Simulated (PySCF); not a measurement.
Gas-phase reaction: 3 WO2F2 + 6 F → 3 WOF4 + O3

Computed with PySCF (xtb for GFN2) and rigid-rotor harmonic-oscillator thermochemistry at 1 bar. † marks an energy on the PBE0/def2-TZVP geometry and frequencies; other levels use their own. CCSD(T) freezes the core. Open shells (unrestricted): F (multiplicity 2, electronic degeneracy 6); the rest are closed-shell singlets. GFN2 has no spin-polarisation term. Spin-orbit splitting is ignored; it lowers the true energy and changes the entropy of F. W: scalar-relativistic def2 core potential, no spin-orbit coupling. WO2F2: computed as isolated molecules; such fragments, hydroxides, amides, oligomers or adducts are transient or little studied in the gas. CCSD(T) isn't extrapolated to the basis-set limit; its ΔH°(298 K) is -1420.7 kJ in def2-SVP and -1493.5 kJ in def2-TZVPP. The harmonic model lacks anharmonicity and excited electronic states, which grow with temperature; levels with a mode under 35 cm⁻¹ are left out. Strong static correlation: O3. Soft modes under 120 cm⁻¹ make the harmonic entropy rough for WOF4. Warning, large T1 diagnostic: O3, WO2F2, WOF4 (CCSD(T)/def2-SVP†, CCSD(T)/def2-TZVPP†). Warning, point group unlike the PBE0 one: WO2F2 (GFN2-xTB).

| level | ΔE electronic, kJ | ΔH°(298 K), kJ | ΔS°(298 K), J/K | ΔG°(1600 K), kJ |
|---|---|---|---|---|
| BLYP/def2-TZVP† | -1671 | -1652 | -666 | -575 |
| CCSD(T)/def2-SVP† | -1439 | -1421 | -666 | -344 |
| CCSD(T)/def2-TZVPP† | -1512 | -1494 | -666 | -416 |
| GFN2-xTB | -2419 | -2404 | -677 | -1316 |
| M06-2X/def2-TZVP† | -1527 | -1509 | -666 | -432 |
| PBE/def2-SVP | -1872 | -1855 | -664 | -784 |
| PBE/def2-TZVP† | -1763 | -1745 | -666 | -668 |
| PBE0/def2-QZVP† | -1568 | -1550 | -666 | -473 |
| r2SCAN/def2-TZVP† | -1655 | -1637 | -666 | -560 |
| LDA/def2-TZVP† | -2232 | -2214 | -666 | -1137 |
| ωB97X-V/def2-TZVP† | -1599 | -1581 | -666 | -504 |
ΔH° is lowest at GFN2-xTB and highest at CCSD(T)/def2-SVP†. No reference value is set beside these.
